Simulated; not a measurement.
# How fast states decay through CsGeF3, part 2 of 2

Wanted: the relaxed cell of CsGeF3, its band edges and its decay constants. It is built by putting Cs for K, F for Cl in the KGeCl3 structure of space group Cm, with the volume rescaled by atomic radii. The parent structure comes from the Materials Project.

r2SCAN DFT, plane waves, PAW files (the session's first sound run).

So far, gap on the k-mesh (eV): step 3 (band edges, r2SCAN) 4.32; step 6 (PBEsol, cutoff 420 eV) 3.80.

The structure was built from a prototype and need not be the compound's stable phase.

### 7. Complex bands at another level, cutoff 420 eV

This step: PBEsol DFT, plane waves, PAW files; complex bands by layer matching along the plane's normal.

The complex bands at that level, over its own gap, at (0, 0) and (-0.5, 0).

Input file input.yaml:

```yaml
crystal:
  lattice:
    - [4.765347459, 0.0, 0.0]
    - [0.0, 6.89941986, 0.0]
    - [0.304946994, 3.44970993, 3.238203272]
  atoms:
    - { symbol: Cs, position: [0.0333651051, 0.0248300087, 0.9503399826] }
    - { symbol: Ge, position: [0.5269040746, 0.5166298331, 0.9667403338] }
    - { symbol: F, position: [0.5428009823, 0.5288596935, 0.5611391957] }
    - { symbol: F, position: [0.9177798557, 0.5273073539, 0.9453852922] }
    - { symbol: F, position: [0.5428009823, 0.9100011108, 0.5611391957] }
kpoints:
  mp_grid: { grid: [6, 8, 8] }
scf:
  occupations: { method: fixed }
hamiltonian:
  xc: pbesol
output:
  eigenvalues: true
  transmission:
    leads: [[0, 0]]
    kpoints: [[0.0, 0.0], [-0.5, 0.0]]
    e_range: [-1.0, 4.8]
    de: 0.1
```

The run is started by

```bash
> dft run input.yaml --threads 2 --pin off --max-ram 4096MiB --backend cpu --events-out ev --progress --plain --runs-dir out
```

Elapsed: 54 s, on 2 threads of Arm Neoverse V2, shared host; peak memory 0.89 GiB.

This step gave:

```yaml
level_to_which_the_leads_are_filled: 1.899 eV from the Fermi level
decay_constant_at_the_filling_level_zone_centre: 0.6591 Å⁻¹
decay_constant_at_the_filling_level_slowest_listed_point: 0.4726 Å⁻¹
```

K parallel (0, 0); values up to 1.5 1/Å, a degenerate pair printed once or twice; energies at which all values exceed this have no row. Table of Im kz of the slowest decaying states by energy, zero at the highest filled level on the SCF mesh:

```tsv
energy (eV)	decay 1 (Å⁻¹)	decay 2 (Å⁻¹)	decay 3 (Å⁻¹)	decay 4 (Å⁻¹)
-1.000	0.625	0.725	0.753	0.927
-0.500	0.122	0.643	0.736	0.753
0.000	0.411	0.649	0.741	0.746
0.500	0.602	0.732	0.739	0.832
1.000	0.648	0.712	0.730	0.774
1.500	0.670	0.686	0.712	0.744
2.000	0.652	0.670	0.685	0.735
2.500	0.609	0.648	0.659	0.729
3.000	0.554	0.602	0.640	0.681
3.500	0.481	0.546	0.614	0.623
4.000	0.376	0.475	0.553	0.554
4.500	0.169	0.383	0.385	0.459
```

K parallel (-0.5, 0); values up to 1.5 1/Å, a degenerate pair printed once or twice; energies at which all values exceed this have no row. Im kz of the slowest decaying states against energy, zero at the highest filled level on the SCF mesh:

```tsv
energy (eV)	decay 1 (Å⁻¹)	decay 2 (Å⁻¹)	decay 3 (Å⁻¹)	decay 4 (Å⁻¹)
-1.000	0.550	0.628	0.694	0.709
-0.500	0.587	0.621	0.684	0.740
0.000	0.0108	0.595	0.603	0.666
0.500	0.317	0.575	0.590	0.642
1.000	0.424	0.527	0.577	0.611
1.500	0.480	0.556	0.571	0.795
2.000	0.469	0.520	0.525	0.793
2.500	0.443	0.455	0.483	0.747
3.000	0.368	0.399	0.423	0.697
3.500	0.232	0.269	0.332	0.375
4.000	0.121	0.361	0.572	0.844
4.500	0.126	0.304	0.490	0.772
```

At the listed wavevectors the last open channel is at -0.10 eV and the next at +3.80 eV on the grid. At +1.90 eV, the grid energy nearest the filling level (the middle of the gap on the SCF mesh), the slowest state at the listed wavevectors decays with κ = 0.473 Å⁻¹, its amplitude falling by e over 2.1 Å; the first such run, plane (100), gave 0.499 Å⁻¹.

### 8. A repeat with changed settings

This step: r2SCAN DFT, plane waves, PAW files; complex bands by layer matching along the plane's normal; changed: output.transmission.e_range = [-0.5, 0.5], output.transmission.de = 0.1.

This run repeats an earlier one, its twin (the complex run, plane (100)), with two settings changed (output.transmission.e_range, output.transmission.de; files written aside). It is meant to test what the energy window and step decide. Where the input is shown as a difference, that is against the step before, not the twin.

input.yaml, as its differences from that of step 7:

```diff
@@ -16,3 +16,3 @@
 hamiltonian:
-  xc: pbesol
+  xc: r2scan
 output:
@@ -22,3 +22,3 @@
     kpoints: [[0.0, 0.0], [-0.5, 0.0]]
-    e_range: [-1.0, 4.8]
+    e_range: [-0.5, 0.5]
     de: 0.1
```

Elapsed: 50 s, on 2 threads; peak memory 1 GiB.

This step gave:

```
free energy                         : -12422.4810 eV
Fermi energy                        : 3.695 eV
gap on the k-mesh                   : 4.322 eV
level to which the leads are filled : 2.161 eV from the Fermi level
```

K parallel (0, 0); values up to 1.5 1/Å, a degenerate pair printed once or twice; energies at which all values exceed this have no row. The Im kz of the slowest decaying states by energy, zero at the highest filled level on the SCF mesh:

```tsv
energy (eV)	decay 1 (Å⁻¹)	decay 2 (Å⁻¹)	decay 3 (Å⁻¹)	decay 4 (Å⁻¹)
-0.500	0.122	0.664	0.755	0.778
-0.400	0.218	0.666	0.756	0.778
-0.300	0.282	0.667	0.757	0.777
-0.200	0.333	0.668	0.758	0.776
-0.100	0.377	0.668	0.759	0.774
0.000	0.416	0.668	0.759	0.773
0.100	0.452	0.666	0.759	0.771
0.200	0.486	0.663	0.759	0.769
0.300	0.520	0.658	0.759	0.767
0.400	0.556	0.648	0.759	0.764
0.500	0.614	0.758	0.762	0.852
```

K parallel (-0.5, 0); values up to 1.5 1/Å, a degenerate pair printed once or twice; energies at which all values exceed this have no row. The Im kz of the slowest decaying states by energy, zero at the highest filled level on the SCF mesh:

```tsv
energy (eV)	decay 1 (Å⁻¹)	decay 2 (Å⁻¹)	decay 3 (Å⁻¹)	decay 4 (Å⁻¹)
-0.500	0.604	0.643	0.712	0.759
-0.400	0.607	0.641	0.709	0.764
-0.300	0.610	0.638	0.707	0.768
-0.200	0.612	0.635	0.704	0.772
-0.100	0.613	0.632	0.701	0.775
0.000	0.0130	0.614	0.629	0.698
0.100	0.156	0.614	0.625	0.694
0.200	0.216	0.615	0.620	0.690
0.300	0.260	0.614	0.615	0.686
0.400	0.294	0.610	0.614	0.682
0.500	0.324	0.605	0.613	0.677
```

K parallel (-0.5, 0). Table of Re kz of states that move upwards, channel 1 by energy, zero at the highest filled level on the SCF mesh:

```tsv
energy (eV)	Re kz of states that move upwards, channel 1 (Å⁻¹)
-0.500	0.624
-0.400	0.679
-0.300	0.736
-0.200	0.797
-0.100	0.870
0.000	-
0.100	-
0.200	-
0.300	-
0.400	-
0.500	-
```

Between step 7 and this run (r2SCAN and cutoff 500 eV) the value for the gap on the k-mesh moves from 3.80 eV to 4.32 eV.

### 9. What came out

- band gap: 4.32 eV
- least decay constant at mid-gap, normal to (100): 0.499 Å⁻¹
- least decay constant at mid-gap, normal to (010): 0.481 Å⁻¹
- least decay constant, PBEsol: 0.473 Å⁻¹

What this shows: With r2SCAN, the slowest decay at the wavevectors tried is κ = 0.481 Å⁻¹, normal to (010). Through such a film the transmission near mid-gap falls as exp(−2κd), a factor of ten every 2.4 Å. The directions tried decay at nearly the same rate. A free electron under a barrier of half the gap would need a mass of 0.41 mₑ to decay at this rate. The slowest decay isn't at the zone centre. With PBEsol the gap goes from 4.32 to 3.80 eV and the decay constant, over the first 2 listed wavevectors, from 0.499 to 0.473 Å⁻¹. The compound is made up by substitution; its stability against other phases and against distortions of the cell's symmetry was not tested. r2SCAN still narrows gaps, if less than LDA and GGA do, so real decay constants are likely larger.

[Logs are printed without paths, hosts, clocks, repeated set-up lines and the standing remarks that a program may print on its own settings, such as how far it seeks lower states.]

[Hosts, paths, dates, database ids (printed as entryN), source tags and the programs' standing remarks are cut or masked in the printed files.]

[New means built here by substitution; the compound itself may be known and measured.]
